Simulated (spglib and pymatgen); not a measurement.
Space group I4/mmm (No. 139); a = 3.5791 Å, b = 3.5791 Å, c = 7.2293 Å, α = 90.00°, β = 90.00°, γ = 90.00°

```
atom  site  symmetry       x       y       z
----  ----  --------  ------  ------  ------
Li      2a     4/mmm  0.0000  0.0000  0.0000
Cu      4d      -4m2  0.0000  0.5000  0.2500
Cu      2b     4/mmm  0.0000  0.0000  0.5000
```

In a 2×2×2 supercell of the conventional cell, repeated periodically, the Li atom at (0.0000, 0.0000, 0.0000) of the first cell is replaced by Sc; no atom relaxes.

**Question.** What space group results, and how do the sites split?

**Answer.** Tetragonal, point group 4/mmm (order 16, from 16), Pearson symbol tP64. (No energy is implied.) Sites in one of the equivalent settings:

Space group P4/mmm (No. 123); a = 7.1582 Å, b = 7.1582 Å, c = 14.4586 Å, α = 90.00°, β = 90.00°, γ = 90.00°

```json
[
 {"atom": "Sc", "site": "1a", "symmetry": "4/mmm", "x": "0.0000", "y": "0.0000", "z": "0.0000"},
 {"atom": "Li", "site": "1b", "symmetry": "4/mmm", "x": "0.0000", "y": "0.0000", "z": "0.5000"},
 {"atom": "Li", "site": "2f", "symmetry": "mmm.", "x": "0.0000", "y": "0.5000", "z": "0.0000"},
 {"atom": "Li", "site": "2e", "symmetry": "mmm.", "x": "0.0000", "y": "0.5000", "z": "0.5000"},
 {"atom": "Li", "site": "1c", "symmetry": "4/mmm", "x": "0.5000", "y": "0.5000", "z": "0.0000"},
 {"atom": "Li", "site": "1d", "symmetry": "4/mmm", "x": "0.5000", "y": "0.5000", "z": "0.5000"},
 {"atom": "Cu", "site": "8s", "symmetry": ".m.", "x": "0.0000", "y": "0.2500", "z": "0.1250"},
 {"atom": "Cu", "site": "8s", "symmetry": ".m.", "x": "0.0000", "y": "0.2500", "z": "0.3750"},
 {"atom": "Cu", "site": "8t", "symmetry": ".m.", "x": "0.2500", "y": "0.5000", "z": "0.1250"},
 {"atom": "Cu", "site": "8t", "symmetry": ".m.", "x": "0.2500", "y": "0.5000", "z": "0.3750"},
 {"atom": "Cu", "site": "4j", "symmetry": "m.2m", "x": "0.2500", "y": "0.2500", "z": "0.0000"},
 {"atom": "Cu", "site": "4k", "symmetry": "m.2m", "x": "0.2500", "y": "0.2500", "z": "0.5000"},
 {"atom": "Li", "site": "8r", "symmetry": "..m", "x": "0.2500", "y": "0.2500", "z": "0.2500"},
 {"atom": "Cu", "site": "2g", "symmetry": "4mm", "x": "0.0000", "y": "0.0000", "z": "0.2500"},
 {"atom": "Cu", "site": "4i", "symmetry": "2mm.", "x": "0.0000", "y": "0.5000", "z": "0.2500"},
 {"atom": "Cu", "site": "2h", "symmetry": "4mm", "x": "0.5000", "y": "0.5000", "z": "0.2500"}
]
```

The structure is the DFT-relaxed one (GGA, GGA+U or r2SCAN) of Materials Project entry mp-862658. By spglib and pymatgen, symprec 0.01 Å.
